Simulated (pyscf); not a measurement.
Single points on ωB97X-D3(BJ)/def2-SVP structures (PySCF, gas phase).

Problem. Estimate by transition-state theory (the high-pressure limit) the rate constant of H₃C–C(=O)–O–C(CH₃)(CH₃)–CH₃ (SMILES CC(=O)OC(C)(C)C) → H₃C–C(=O)–O–CH₂–CH(CH₃)–CH₃ (SMILES CC(=O)OCC(C)C) (singlet surface; C–O, C–H broken, C–O, C–H formed) at 1200 K, with ωB97M-D3(BJ)/def2-TZVP energies (ideal gas, 1 atm, RRHO with modes under 100 cm⁻¹ raised to 100, one conformer, R ln 2 for chiral ones without a mode under 150 cm⁻¹; no tunnelling).

Solution. The electronic barrier is 70.4 kcal/mol and the thermal terms add -7.0, so ΔG‡ = 63.4 kcal/mol. With k_BT/h = 2.50e+13 s⁻¹ and RT = 2.385 kcal/mol, k = 7.1e+01 s⁻¹, a half-life of 9.8e-03 s through this channel alone. Wigner's tunnelling factor for 1036i cm⁻¹ would be 1.06. A shift of 1 kcal/mol in the barrier changes k by a factor 1.5. This saddle turned up in a search for another step; its sides and bond changes are read from the two ends of the descent. This is the saddle that the search found; another between the same sides may lie lower.
